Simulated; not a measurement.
# How many bands does the GW gap of LuBrO (layers cut from the bulk crystal) need?

Aim: see how the G0W0 gap of LuBrO (layers cut from the bulk crystal) on PBEsol moves with empty bands and screening cutoff, and what each rung costs.

Program: an electronic-structure code. Level of theory: G0W0 on PBEsol, plane waves, PAW; PAW set soft_1. Results are calculated unless marked as measured.

In doubt: one-shot GW on d or f shells is unsure (steps 2, 3), so the values of those runs are not to be relied on.

**1. Starting point**

The cell holds 6 atoms: 2 Br, 2 Lu and 2 O. Its edges and angles: a = 3.697 Å, b = 3.697 Å, c = 34.200 Å, α = 90.0°, β = 90.0°, γ = 90.0°. It derives from LuBrO. Vacuum lies along c.

As a file:

```cif
data_structure
_symmetry_space_group_name_H-M 'P 1'
_symmetry_Int_Tables_number 1
_cell_length_a 3.6969
_cell_length_b 3.6969
_cell_length_c 34.2000
_cell_angle_alpha 90.000
_cell_angle_beta 90.000
_cell_angle_gamma 90.000
_cell_volume 467.40
loop_
_atom_site_label
_atom_site_type_symbol
_atom_site_fract_x
_atom_site_fract_y
_atom_site_fract_z
_atom_site_occupancy
Br1 Br 0.50000 0.00000 0.41971 1
Lu2 Lu 0.00000 0.50000 0.46737 1
O3 O 0.50000 0.50000 0.50000 1
O4 O 0.00000 0.00000 0.50000 1
Lu5 Lu 0.50000 0.00000 0.53263 1
Br6 Br 0.00000 0.50000 0.58029 1
```

The structure was relaxed with PBEsol-D3(BJ). The runs that relaxed it are not among those shown. Spin-orbit coupling is left out unless a step names it. The Coulomb interaction is cut off across the vacuum.

**2. 229 empty bands, screening to 36 eV**

Now the one-shot GW correction: screening in the RPA, then the self-energy of the levels asked for. This step takes PAW set soft_1 files.

input.yaml

```yaml
crystal:
  lattice:
    - [3.696852347, 0.0, 0.0]
    - [0.0, 3.696852347, 0.0]
    - [0.0, 0.0, 34.2]
  atoms:
    - { symbol: Br, position: [0.5, 0.0, 0.4197104177] }
    - { symbol: Lu, position: [0.0, 0.5, 0.467370473] }
    - { symbol: O, position: [0.5, 0.5, 0.5] }
    - { symbol: O, position: [0.0, 0.0, 0.5] }
    - { symbol: Lu, position: [0.5, 0.0, 0.532629527] }
    - { symbol: Br, position: [0.0, 0.5, 0.5802895823] }
  periodic: [true, true, false]
kpoints:
  mp_grid: { grid: [6, 6, 1] }
hamiltonian:
  xc: pbesol
  pseudopotentials: { kind: paw, paw: { folder: soft_1 }, xc_functional: pbe }
scf:
  occupations: { method: fixed }
gw:
  n_empty_bands: 229
  ecut_chi: 36
  qp_bands: [v2, c2]
  qp_kpoints: band_edges
  screening: { model: contour_deformation }
```

The run is started by

```
$ dft run input.yaml --threads 3 --pin off --max-ram 92160MiB --backend cuda --events-out ev --progress --plain --runs-dir out --devices 1 --max-vram 13GiB
```

Numbers of over 12 decimals in the logs are rounded to 6 here.

Output:

```text
GPUs: using 1 of 1 available (devices: 1).
Engine: dft, x86_64-unknown-linux-gnu
Pseudopotentials: kind: paw
Pseudopotential: Br, paw, valence charge 7, recommended cutoff 420 eV (normal), soft_1/Br.paw
Pseudopotential: Lu, paw, valence charge 25, recommended cutoff 420 eV (normal), soft_1/Lu.paw
Pseudopotential: O, paw, valence charge 6, recommended cutoff 420 eV (normal), soft_1/O.paw
Functional definition: PBEsol
  exchange = pbesol_x
  correlation = pbesol_c
device memory: the entry about to start is reckoned to put 4.4 GiB on a device that reports 12.3 GiB free
GPU FFT provider: cuFFT
GPU libraries: cuBLAS 13.8.2, cuFFT 12.4.0, cuSOLVER 12.3.4
Crystal: 6 atoms, lattice volume = 467.402 Å³
Basis set: ecut = 420 eV, 9147 PW (Γ)
Bands: 46, of which v1, the nominal top of the filled ones, is band 38 counted from 1 (37 counted from 0)
Symmetry: 16 space group operations
Space group: P4/nmm (ITA 129), of the structure as read, at distance tolerance 7.8e-5 Å
k-points: 10 of 36
Non-local potential: Br, projectors of the file, l = 0: 2, l = 1: 2, l = 2: 2
Non-local potential: Lu, projectors of the file, l = 0: 3, l = 1: 2, l = 2: 2, l = 3: 3
Non-local potential: O, projectors of the file, l = 0: 2, l = 1: 2, l = 2: 1
PAW form: soft (Blöchl's): semilocal exchange-correlation on the pseudo side does not see the compensation charge
PAW frozen core: Br, regenerated for the run's functional, and the local potential with it (the file was generated under x = pbe(κ = 0.804, μ = 0.219515), c = pbe(β = 0.066725))
PAW frozen core: Lu, regenerated for the run's functional, and the local potential with it (the file was generated under x = pbe(κ = 0.804, μ = 0.219515), c = pbe(β = 0.066725))
PAW frozen core: O, regenerated for the run's functional, and the local potential with it (the file was generated under x = pbe(κ = 0.804, μ = 0.219515), c = pbe(β = 0.066725))
PAW one-centre angular grid: Br, 110 points (default); XC on 64 Gauss nodes
PAW one-centre angular grid: Lu, 590 points (default); XC on 64 Gauss nodes
PAW one-centre angular grid: O, 110 points (default); XC on 64 Gauss nodes
Initial density: superposition of atomic densities (neutral atoms: chi_scale 0, normalization atom)
Initial wavefunctions: pseudopotential atomic-orbital guess
GPU buffer pool allocated for 150000 grid points (all kernels)
GPU transforms: local potential and band sums: pruned to the plane-wave sphere, on 25×25×240
Functional: x = pbesol(κ = 0.804, μ = 0.123457), c = pbesol(β = 0.046)
SCF iter   1: F=—  HF=-35836.231212 eV  |F-HF|=—  |Δ(HF+E_count)|=         —  Δρ=5.56e-2  dr2=1.94e1  ethr=3.10e-3  ⟨swp⟩=7.0  Hψ=2288  notcnv=0  defer=55
preconditioner: auto → Resta (q_TF=auto, 2.016 Å⁻¹)  ε∞=2.0  [insulator: Δε(μ)=4.467 eV  Ē_g=14.267 eV  n_scr=64 (ndim 8)  ℏωp=14.6 eV  f_vac=0.742  ε∞_Penn≈2.0  vacuum switching on, ρ_ref=1.5e-2 e/Å³]
SCF iter   2: F=—  HF=-35831.821625 eV  |F-HF|=—  |Δ(HF+E_count)|=    4.41e0  Δρ=3.48e-2  dr2=3.32e0  ethr=3.10e-3  ⟨swp⟩=6.3  Hψ=1481  notcnv=0  defer=54
SCF iter   3: F=—  HF=-35831.127868 eV  |F-HF|=—  |Δ(HF+E_count)|=   6.94e-1  Δρ=9.07e-3  dr2=3.31e-1  ethr=3.10e-3  ⟨swp⟩=4.8  Hψ=1026  notcnv=0  defer=54
SCF iter   4: F=—  HF=-35831.109088 eV  |F-HF|=—  |Δ(HF+E_count)|=   1.88e-2  Δρ=4.72e-3  dr2=8.64e-2  ethr=4.36e-4  ⟨swp⟩=4.7  Hψ=1224  notcnv=0  defer=60
SCF iter   5: F=—  HF=-35831.057188 eV  |F-HF|=—  |Δ(HF+E_count)|=   5.19e-2  Δρ=1.80e-3  dr2=1.80e-2  ethr=1.14e-4  ⟨swp⟩=3.5  Hψ=1138  notcnv=0  defer=60
SCF iter   6: F=—  HF=-35831.053543 eV  |F-HF|=—  |Δ(HF+E_count)|=   3.64e-3  Δρ=8.61e-4  dr2=4.22e-3  ethr=2.37e-5  ⟨swp⟩=4.9  Hψ=1075  notcnv=0  defer=60
SCF iter   7: F=—  HF=-35831.052883 eV  |F-HF|=—  |Δ(HF+E_count)|=   6.60e-4  Δρ=1.18e-4  dr2=9.13e-5  ethr=5.56e-6  ⟨swp⟩=2.8  Hψ=804  notcnv=0  defer=60
SCF iter   8: F=—  HF=-35831.052889 eV  |F-HF|=—  |Δ(HF+E_count)|=   6.06e-6  Δρ=3.85e-5  dr2=4.79e-6  ethr=1.20e-7  ⟨swp⟩=3.4  Hψ=1130  notcnv=0  defer=60
SCF iter   9: F=—  HF=-35831.052893 eV  |F-HF|=—  |Δ(HF+E_count)|=   4.16e-6  Δρ=1.68e-5  dr2=1.64e-6  ethr=6.31e-9  ⟨swp⟩=3.1  Hψ=1067  notcnv=0  defer=60
SCF iter  10: F=—  HF=-35831.052893 eV  |F-HF|=—  |Δ(HF+E_count)|=   1.14e-7  Δρ=5.21e-6  dr2=1.30e-7  ethr=2.16e-9  ⟨swp⟩=2.7  Hψ=886  notcnv=0  defer=60
SCF iter  11: F=-35831.052893 eV  HF=-35831.052893 eV  |F-HF|=3.59e-9  |Δ(HF+E_count)|=   1.84e-8  Δρ=1.01e-6  dr2=5.18e-9  ethr=1.32e-10  ⟨swp⟩=22.6  Hψ=2953  notcnv=0
SCF 1 converged in 11 iterations: F = -35831.052893 eV  dr2 = 5.18e-9
  greatest PAW one-centre occupation: 0.998 electrons in one spin orbital (limit 2), on the Lu atom at site 4 (counted from 0), in its partial waves of l = 0
device memory: the entry about to start is reckoned to put 5.4 GiB (of the 5.5 GiB reckoned in all, the device holds 0.1 GiB already) on a device that reports 20.3 GiB free (of which the cap on the GPU budget leaves the run 12.9 GiB)
NSCF: frozen V_eff on 10 k-points
the band table was solved once the SCF had ended and its energy, with any forces and stress, was formed, with the checks that follow a solve (2473 applications of the Hamiltonian). They found nothing against the state; the energy, forces and stress were not computed again (output.eigenvalues in the input reference)
device memory: the entry about to start is reckoned to put 5.1 GiB on a device that reports 19.4 GiB free (of which the cap on the GPU budget leaves the run 13.0 GiB)
NSCF: frozen V_eff on 10 k-points
G₀W₀ screening: q 1/10
[... further progress lines ...]
SCF converged after 11 iterations
Free energy (F): -35831.052893 eV
Harris-Foulkes:  -35831.052893 eV  (|F-HF|=3.59e-9)
Internal energy: -35831.052893 eV  (E = F + TS)
E sigma→0 (E₀):  -35831.052893 eV
Fermi energy:    -7.074626 eV
--- Per-component energies (eV) ---
  E_band       = -1270.025556
  E_kinetic    = 1445.823044
  E_local      = -273953.024558  (includes V_loc(G=0)·N_el)
  E_nonlocal   = 1581.472507
  E_hartree    = 135056.419409
  E_xc         = -948.660998
  E_vxc        = -910.135405  (∫ρ·V_xc dr)
  E_paw        = -19453.609957  (= ΣΔE_a)
  E_vpaw       = 453.001797  (= ΣTr[D̂ρ^β])
  E_aug_tail   = 0.001538  (compensation charges beyond the density's cutoff)
  E_ewald      = 120437.887235
  E_core_change = 2.638887  (= ΣΔE_core)
  E_smearing   = -0.000000  (= −TS)
  E_closure    = 0.000000  (closes the sum)
  Σ components = -35831.052893   (vs F -35831.052893, Δ=0.00e0)
--- Band table (eV; the first three rows and the last of 10) ---
  k-point 0: bands = [... 34 lower, -7.6262, -7.5205, -7.0746, -7.0746, -2.7349, -2.5438, -1.5524 (-1.5524°), -1.1749 (-1.1749°), ... 4 higher]
  k-point 1: bands = [... 34 lower, -7.6019, -7.4685, -7.4061, -7.1520, -2.0678, -1.8266, -1.0879 (-1.0879°), -0.9745 (-0.9745°), ... 4 higher]
  k-point 2: bands = [... 34 lower, -7.6270, -7.5522, -7.4999, -7.2243, -1.3350, -1.3323, -1.0348, -0.8800, ... 4 higher]
  k-point 9: bands = [... 34 lower, -7.7623, -7.7623, -7.4859, -7.4859, -2.1298, -2.1298, -0.5598, -0.5598, ... 4 higher]
  ° read free of the cell's end (the report's vacuum.weakly_bound_levels)
--- G₀W₀: contour deformation, 5 samples at zero and on the imaginary axis and 1 off it, 36 q-points, 229 empty bands' worth ---
  eigenvalues of the whole cell's RPA ε∞ on this k-mesh (on a slab, of 1 + 4πα/V) = 1.1786, 1.8576, 1.8576; static W/v taken at q = 0 is 0.679256
  bands read: the sum over 267 bands ends inside a degenerate multiplet in 4 slots, whose members it reads at an even weight; the widest, k=3: bands 267 to 268 (counted from 1) at 1/2 each
  gw.qp_kpoints: band_edges: 9 of 10 stored k-points solved, in 2 passes; an edge of the gap read off the rows below is read off those points alone
    valence top: of the k-points left out ik 6 came nearest to being solved in a further pass, in band 38 (counted from 1, as in the quasiparticle table): it holds the edge there only if its correction is more favourable than any solved in that band by at least 0.764 eV; those differ by 0.647 eV
    conduction bottom: of the k-points left out ik 6 came nearest to being solved in a further pass, in band 40 (counted from 1, as in the quasiparticle table): it holds the edge there only if its correction is more favourable than any solved in that band by at least 1.082 eV; those differ by 0.400 eV
    ik  band        ε_KS         Σx   Σc(E_QP)       V_xc       Z   E_QP_lin       E_QP  E_QP is
     0    37     -7.0746   -26.6925     3.7609   -21.8249  0.7989    -8.1959    -8.1812  root
     0    38     -7.0746   -26.6925     3.7609   -21.8249  0.7989    -8.1959    -8.1812  root
     0    39     -2.7349    -6.7157    -3.4846   -11.4548  0.8382    -1.4646    -1.4805  root
     0    40     -2.5438    -6.5978    -3.3461   -11.1008  0.8429    -1.3737    -1.3870  root
     1    37     -7.4061   -31.1694     4.5132   -25.2224  0.7901    -8.8671    -8.8397  root
     1    38     -7.1520   -25.0896     3.3811   -20.5888  0.8027    -8.2866    -8.2717  root
     1    39     -2.0678    -7.4774    -3.4816   -12.2647  0.8333    -0.7436    -0.7621  root
     1    40     -1.8266    -7.3488    -3.3194   -11.9038  0.8364    -0.5744    -0.5910  root
     2    37     -7.4999   -21.4720     2.5527   -17.7516  0.8091    -8.6839    -8.6675  root
     2    38     -7.2243   -23.5189     2.9312   -19.4247  0.8073    -8.4033    -8.3872  root
     2    39     -1.3350    -7.7160    -3.3312   -12.3443  0.8363    -0.0200    -0.0380  root
     2    40     -1.3323    -7.9651    -3.4541   -12.8265  0.8355     0.0965     0.0750  root
     3    37     -7.3370   -22.5389     2.6846   -18.6725  0.8090    -8.5354    -8.5188  root
     3    38     -7.3370   -22.5389     2.6846   -18.6725  0.8090    -8.5354    -8.5188  root
     3    39     -1.2949    -8.5448    -3.5620   -13.6449  0.8342     0.2685     0.2432  root
     3    40     -1.2949    -8.5448    -3.5620   -13.6449  0.8342     0.2685     0.2432  root
     4    37     -7.4527   -24.2098     3.2572   -19.6807  0.8012    -8.7455    -8.7245  root
     4    38     -7.1819   -30.9688     4.4892   -25.1470  0.7913    -8.5373    -8.5145  root
     4    39     -1.5817    -8.1308    -3.6748   -13.2539  0.8263    -0.1081    -0.1334  root
     4    40     -1.5553    -8.5457    -3.7249   -13.8017  0.8272     0.0039    -0.0242  root
     5    37     -7.6218   -25.2509     3.4195   -20.4831  0.7981    -8.9944    -8.9700  root
     5    38     -7.3749   -32.1419     4.6137   -26.0522  0.7894    -8.8799    -8.8509  root
     5    39     -1.7072    -8.4494    -3.7354   -13.7235  0.8290    -0.1412    -0.1685  root
     5    40     -1.3439    -8.8277    -3.7989   -14.1836  0.8224     0.2436     0.2130  root
[...]
8    37     -7.5922   -34.6258     4.9130   -27.9945  0.7855    -9.3526    -9.3105  root
     8    38     -7.5922   -34.6258     4.9130   -27.9945  0.7855    -9.3526    -9.3105  root
     8    39     -2.0798    -7.1380    -3.5224   -11.9782  0.8315    -0.7425    -0.7619  root
     8    40     -2.0798    -7.1380    -3.5224   -11.9782  0.8315    -0.7425    -0.7619  root
     9    37     -7.4859   -35.9801     5.1170   -29.1095  0.7841    -9.2830    -9.2394  root
     9    38     -7.4859   -35.9801     5.1170   -29.1095  0.7841    -9.2830    -9.2394  root
     9    39     -2.1298    -6.2923    -3.4257   -10.9073  0.8324    -0.9248    -0.9406  root
     9    40     -2.1298    -6.2923    -3.4257   -10.9073  0.8324    -0.9248    -0.9406  root
```

Elapsed: 76 s, on 1 × NVIDIA H100 80GB HBM3 (shared by 6 runs) with 3 threads of AMD EPYC 7R13 (Zen 3), shared host; peak memory 1.7 GiB; 2.1 min of CPU time.

Numbers from this step:

```
bands summed                                 : 267
plane waves in the screening matrix          : 225
q-points in the mesh                         : 36
G0W0 gap on the mesh                         : 6.701 eV
k of the valence top                         : 0, 0, 0
k of the conduction bottom                   : 0, 0, 0
starting gap on the mesh                     : 4.340 eV
Z at the valence top                         : 0.7989
Z at the conduction bottom                   : 0.8382
least direct G0W0 gap on the computed points : 6.701 eV
```

The gap on the mesh goes from 4.34 eV to 6.70 eV, a correction of +2.36 eV. Between the two edge states, bare exchange in place of the xc potential would open the gap by 9.61 eV, and correlation takes back 7.25 eV.

**3. 556 empty bands, screening to 65 eV**

Bands and screening cutoff are moved together, since each hides the error of the other.

Changes to input.yaml since step 2:

```diff
@@ -20,5 +20,6 @@
   occupations: { method: fixed }
+  convergence: { dr2_threshold: 1.0e-10 }
 gw:
-  n_empty_bands: 229
-  ecut_chi: 36
+  n_empty_bands: 556
+  ecut_chi: 65.0
   qp_bands: [v2, c2]
```

Output:

```text
GPUs: using 1 of 1 available (devices: 1).
[...]
GPU FFT provider: cuFFT
GPU libraries: cuBLAS 13.8.2, cuFFT 12.4.0, cuSOLVER 12.3.4
Crystal: 6 atoms, lattice volume = 467.402 Å³
Basis set: ecut = 420 eV, 9147 PW (Γ)
Bands: 46, of which v1, the nominal top of the filled ones, is band 38 counted from 1 (37 counted from 0)
Symmetry: 16 space group operations
[...]
k-points: 10 of 36
[...]
GPU buffer pool allocated for 150000 grid points (all kernels)
[...]
SCF iter   1: F=—  HF=-35836.231212 eV  |F-HF|=—  |Δ(HF+E_count)|=         —  Δρ=5.56e-2  dr2=1.94e1  ethr=3.10e-3  ⟨swp⟩=7.0  Hψ=2288  notcnv=0  defer=55
[...]
SCF iter  13: F=-35831.052893 eV  HF=-35831.052893 eV  |F-HF|=5.82e-11  |Δ(HF+E_count)|=  1.46e-10  Δρ=6.49e-8  dr2=1.81e-11  ethr=1.00e-12  ⟨swp⟩=23.3  Hψ=3121  notcnv=0
SCF 1 converged in 13 iterations: F = -35831.052893 eV  dr2 = 1.81e-11
[...]
NSCF: frozen V_eff on 10 k-points
[...]
G₀W₀ screening: q 1/10
[... further progress lines ...]
SCF converged after 13 iterations
Free energy (F): -35831.052893 eV
[...]
Internal energy: -35831.052893 eV  (E = F + TS)
E sigma→0 (E₀):  -35831.052893 eV
Fermi energy:    -7.074610 eV
[...]
--- Band table (eV; the first three rows and the last of 10) ---
  k-point 0: bands = [... 34 lower, -7.6262, -7.5204, -7.0746, -7.0746, -2.7348, -2.5438, -1.5523 (-1.5523°), -1.1749 (-1.1749°), ... 4 higher]
  k-point 1: bands = [... 34 lower, -7.6018, -7.4684, -7.4060, -7.1520, -2.0678, -1.8266, -1.0878 (-1.0878°), -0.9744 (-0.9744°), ... 4 higher]
  k-point 2: bands = [... 34 lower, -7.6270, -7.5522, -7.4998, -7.2243, -1.3349, -1.3322, -1.0347, -0.8799, ... 4 higher]
  k-point 9: bands = [... 34 lower, -7.7623, -7.7623, -7.4859, -7.4859, -2.1298, -2.1298, -0.5597, -0.5597, ... 4 higher]
  ° read free of the cell's end (the report's vacuum.weakly_bound_levels)
[...]
0    37     -7.0746   -26.6922     3.7387   -21.8247  0.7894    -8.2185    -8.2035  root
     0    38     -7.0746   -26.6922     3.7387   -21.8247  0.7894    -8.2185    -8.2035  root
     0    39     -2.7348    -6.7157    -3.6200   -11.4548  0.8364    -1.6035    -1.6158  root
     0    40     -2.5438    -6.5978    -3.4504   -11.1007  0.8411    -1.4805    -1.4912  root
     1    37     -7.4060   -31.1694     4.6473   -25.2224  0.7800    -8.7275    -8.7056  root
     1    38     -7.1520   -25.0894     3.2965   -20.5886  0.7942    -8.3734    -8.3562  root
     1    39     -2.0678    -7.4774    -3.6242   -12.2647  0.8308    -0.8903    -0.9046  root
     1    40     -1.8266    -7.3488    -3.4407   -11.9038  0.8339    -0.6993    -0.7124  root
[...]
9    37     -7.4859   -35.9804     5.3727   -29.1097  0.7735    -9.0141    -8.9838  root
     9    38     -7.4859   -35.9804     5.3727   -29.1097  0.7735    -9.0141    -8.9838  root
     9    39     -2.1298    -6.2923    -3.5472   -10.9073  0.8307    -1.0496    -1.0620  root
     9    40     -2.1298    -6.2923    -3.5472   -10.9073  0.8307    -1.0496    -1.0620  root
```

The job ended after 2.4 min (1 × NVIDIA H100 80GB HBM3 (shared by 6 runs) with 3 threads; peak memory 2.6 GiB).

Numbers from this step:

```yaml
bands_summed: 594
plane_waves_in_the_screening_matrix: 593
q_points_in_the_mesh: 36
g0w0_gap_on_the_mesh: 6.588 eV
k_of_the_valence_top: 0, 0, 0
k_of_the_conduction_bottom: 0, 0, 0
starting_gap_on_the_mesh: 4.340 eV
z_at_the_valence_top: 0.7894
z_at_the_conduction_bottom: 0.8364
least_direct_g0w0_gap_on_the_computed_points: 6.588 eV
```

Against the run with 6×6×1 mesh, 229 empty bands, screening to 36 eV, PAW set soft_1 files, the gap moves by −0.11 eV.

**4. The runs together**

Times are wall times on 1 × NVIDIA H100 80GB HBM3 (shared by 6 runs) with 3 threads of AMD EPYC 7R13 (Zen 3), shared host, good to a factor of about two.

| mesh | files | frequency | bands summed | cutoff (eV) | start (eV) | G0W0 (eV) | time | host memory (GiB) |
| --- | --- | --- | --- | --- | --- | --- | --- | --- |
| 6×6×1 | PAW set soft_1 | contour deformation | 267 | 36 | 4.340 | 6.701 | 76 s | 1.7 |
| 6×6×1 | PAW set soft_1 | contour deformation | 594 | 65 | 4.340 | 6.588 | 2.4 min | 2.6 |

The parts of the quasiparticle energy at the two band edges (eV; QP = start + Σx + Σc − Vxc):

| run | edge | start | Σx | Σc | Vxc | Z | QP |
| --- | --- | --- | --- | --- | --- | --- | --- |
| 267 bands | valence top | -7.07 | -26.69 | 3.76 | -21.82 | 0.80 | -8.18 |
| 267 bands | conduction bottom | -2.73 | -6.72 | -3.48 | -11.45 | 0.84 | -1.48 |
| 594 bands | valence top | -7.07 | -26.69 | 3.74 | -21.82 | 0.79 | -8.20 |
| 594 bands | conduction bottom | -2.73 | -6.72 | -3.62 | -11.45 | 0.84 | -1.62 |

**5. Results**

```json
{"267 bands, 36 eV": "6.701 eV", "594 bands, 65 eV": "6.588 eV", "estimated limit in bands and cutoff": "6.50 eV", "mesh and start": "6×6×1, PBEsol"}
```

A line in one over the bands through the two rungs gives 6.50 eV, −0.09 eV from the top rung; with two points alone it is an unchecked estimate. The rungs stand 0.21 eV (267 bands) and 0.09 eV (594 bands) from it. From 267 to 594 bands the gap moves by −0.11 eV. Σc changes by −0.02 eV at the valence top and −0.14 eV at the conduction bottom, so the conduction edge carries most of the change. The mesh in the plane is coarse for a sheet; gap and any exciton binding can still move on denser ones. The many-body steps are scalar-relativistic: spin-orbit coupling is not in them.

[Paths, hosts, dates, memory and timing lines, banners, echoed tables and standing remarks are left out of the program output.]

[Logs are printed without paths, hosts, clocks, repeated set-up lines and the standing remarks that a program may print on its own settings, such as how far it seeks lower states.]

[Runs of the session that timed out or met a known fault of the program may be left out.]

[Cells called generated may have been cut or substituted from an entry of the Crystallography Open Database or the Materials Project.]

[Hosts, paths, dates, database ids (printed as entryN), source tags and the programs' standing remarks are cut or masked in the printed files.]
